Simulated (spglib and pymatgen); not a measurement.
ZrCl2: a form to analyse

Data:

```
ZrCl2
1.0
    6.60694     3.81452     3.00060
   -6.60694     3.81452     3.00060
    0.00000    -7.62904     3.00060
Zr Cl
6 12
Cartesian
  0.46539   1.76940   7.70131
 -0.46539  -1.76940   1.30049
 -1.76505  -0.48166   7.70131
  1.76505   0.48166   1.30049
  1.29965  -1.28774   7.70131
 -1.29965   1.28774   1.30049
 -0.52109  -2.00228   6.09539
  0.52109   2.00228   2.90641
  1.99457   0.54986   6.09539
 -1.99457  -0.54986   2.90641
 -1.47348   1.45242   6.09539
  1.47348  -1.45242   2.90641
  3.07263  -2.87165   6.03670
 -3.07263   2.87165   2.96510
  0.95061   4.09680   6.03670
 -0.95061  -4.09680   2.96510
 -4.02323  -1.22515   6.03670
  4.02323   1.22515   2.96510
```

Problem. What is the symmetry of this crystal? Give space group, standard cell and sites.

Solution. Trigonal, point group -3, Pearson symbol hR18; the primitive cell holds 18 atoms. Sites, in one of the equivalent choices of origin:

Space group R-3, hexagonal axes (No. 148); a = b = 13.214 Å, c = 9.002 Å, α = β = 90.00°, γ = 120.00°

| atom | site | symmetry | x | y | z |
|---|---|---|---|---|---|
| Zr | 18f | 1 | 0.1546 | 0.0421 | 0.1445 |
| Cl | 18f | 1 | 0.1269 | 0.1750 | 0.3229 |
| Cl | 18f | 1 | 0.3087 | 0.2263 | 0.0039 |

Structure: Materials Project mp-571537, relaxed with DFT. Worked out with spglib and pymatgen to 0.01 Å.
